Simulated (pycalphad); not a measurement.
# Effect of Zn content in Al-Sn-Zn

CALPHAD calculation (pycalphad, COST 507 light-alloy database (1999)), 1 atm. The data set is of 1999 and partly superseded. Amounts are mole fractions of atoms.

**Question.** One of these alloys has its liquidus at 630 °C, its solidus at 197 °C, and holds fcc 1.00, liquid under 0.01 at 347 °C. Which?
A. Al-0.24Sn-15.54Zn (at.%)
B. Al-0.24Sn-23.31Zn (at.%)
C. Al-0.24Sn-7.77Zn (at.%)

**Answer.** C, Al-0.24Sn-7.77Zn (at.%). The others: Al-0.24Sn-15.54Zn (at.%), liquidus 604, solidus 197; Al-0.24Sn-23.31Zn (at.%), liquidus 581, solidus 198
